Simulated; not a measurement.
Level of theory: the program with frozen-core CCSD(T)/cc-pVQZ // PBE0-D4/def2-TZVP.

Input for the program:
```yaml
crystal:
  periodic: [false, false, false]
  atoms:
    - { symbol: C, position_ang: [1.621071, -0.002382, -0.113669] }
    - { symbol: B, position_ang: [0.244907, -0.038209, -0.018888] }
    - { symbol: C, position_ang: [-1.275223, -0.030874, 0.087937] }
    - { symbol: H, position_ang: [2.226013, -0.900068, -0.192851] }
    - { symbol: H, position_ang: [2.178876, 0.9289, -0.114479] }
    - { symbol: H, position_ang: [-1.64429, -0.527466, 0.988092] }
    - { symbol: H, position_ang: [-1.582113, 1.021174, 0.154803] }
    - { symbol: H, position_ang: [-1.769242, -0.451075, -0.790947] }
basis:
  gaussian: { orbitals: cc-pVQZ }
correlation:
  method: ccsd_t
```

Output:

```
Functional definition: HF
1822 factors; integrals over basis functions are off by at most 1.2e-3 eV
mean field evaluation 1: about -2808.2054 eV, gradient 3.6e1 eV
mean field evaluation 2: about -2808.2056 eV, gradient 3.6e1 eV
mean field evaluation 4: about -2811.5205 eV, gradient 3.1e0 eV
mean field evaluation 8: about -2811.5857 eV, gradient 1.1e-1 eV
mean field evaluation 16: about -2811.5772 eV, gradient 1.2e0 eV
mean field -2811.58578790 eV, -103.3238719442 hartree, gradient 3.1e-6 eV, S^2 0.000000; 0 other end points of the search recorded, 0 dependent functions left out
3 core orbitals not correlated
reference -2811.58578790 eV, -103.3238719442 hartree; 8, 8 occupied and 304, 304 virtual orbitals, 1822 factors
second order -12.55125497 eV of doubles, -0.00000000 eV of singles
cycle   1  -12.93550736 eV  change   -3.8e-1 eV  update   7.4e-2
cycle   2  -13.25144896 eV  change   -3.2e-1 eV  update   2.3e-2
cycle   3  -13.30995124 eV  change   -5.9e-2 eV  update   1.1e-2
cycle   4  -13.30442209 eV  change    5.5e-3 eV  update   2.6e-3
cycle   5  -13.30418746 eV  change    2.3e-4 eV  update   1.0e-3
cycle   6  -13.30415750 eV  change    3.0e-5 eV  update   2.4e-4
cycle   7  -13.30406474 eV  change    9.3e-5 eV  update   7.6e-5
cycle   8  -13.30408510 eV  change   -2.0e-5 eV  update   2.5e-5
cycle   9  -13.30409034 eV  change   -5.2e-6 eV  update   8.6e-6
perturbative correction -0.57499376 eV, -0.0211306308 hartree
Total energy: -2825.46487200 eV, -103.8339188772 hartree
```

Cost: very roughly 30 core-minutes.
